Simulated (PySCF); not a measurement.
Gas-phase reaction: 2 Se(CH3)2 = 2 H2Se + C4H8 (cis-2-butene)

Method: PySCF energies plus ideal-gas RRHO corrections (1 bar). S°(298 K) at PBE0/def2-TZVP differs from the NASA 1993 table for C4H8 (cis-2-butene) (-6 J/mol/K); whether the harmonic model or the table's entry is off was not settled. † marks an energy on the PBE0/def2-TZVP geometry and frequencies; other levels use their own. CCSD(T) freezes the core. 6-31G* has spherical d functions here. All species are closed-shell singlets. B3LYP is the form with VWN-RPA correlation. Se: all electrons, no relativistic terms. CCSD(T) isn't extrapolated to the basis-set limit. The harmonic model lacks anharmonicity and excited electronic states, which grow with temperature; levels with a mode under 35 cm⁻¹ are left out. Internal rotation in Se(CH3)2, C4H8 (cis-2-butene) is treated as a harmonic vibration of one conformer, which makes the entropy rough.

```json
[
 {"level": "B3LYP/6-31G*", "ΔE electronic, kJ": "84", "ΔH°(298 K), kJ": "51", "ΔS°(298 K), J/K": "132", "ΔG°(1200 K), kJ": "-103"},
 {"level": "BLYP/def2-TZVP†", "ΔE electronic, kJ": "56", "ΔH°(298 K), kJ": "25", "ΔS°(298 K), J/K": "134", "ΔG°(1200 K), kJ": "-133"},
 {"level": "CCSD(T)/def2-SVP†", "ΔE electronic, kJ": "25", "ΔH°(298 K), kJ": "-6", "ΔS°(298 K), J/K": "134", "ΔG°(1200 K), kJ": "-163"},
 {"level": "HF/def2-TZVP†", "ΔE electronic, kJ": "51", "ΔH°(298 K), kJ": "20", "ΔS°(298 K), J/K": "134", "ΔG°(1200 K), kJ": "-138"},
 {"level": "M06-2X/def2-TZVP†", "ΔE electronic, kJ": "93", "ΔH°(298 K), kJ": "62", "ΔS°(298 K), J/K": "134", "ΔG°(1200 K), kJ": "-95"},
 {"level": "PBE/def2-SVP", "ΔE electronic, kJ": "61", "ΔH°(298 K), kJ": "32", "ΔS°(298 K), J/K": "132", "ΔG°(1200 K), kJ": "-123"},
 {"level": "PBE0/def2-TZVP", "ΔE electronic, kJ": "84", "ΔH°(298 K), kJ": "54", "ΔS°(298 K), J/K": "134", "ΔG°(1200 K), kJ": "-104"},
 {"level": "r2SCAN/def2-TZVP†", "ΔE electronic, kJ": "83", "ΔH°(298 K), kJ": "52", "ΔS°(298 K), J/K": "134", "ΔG°(1200 K), kJ": "-106"}
]
```
ΔH° is lowest at CCSD(T)/def2-SVP† and highest at M06-2X/def2-TZVP†. No reference value is set beside these.
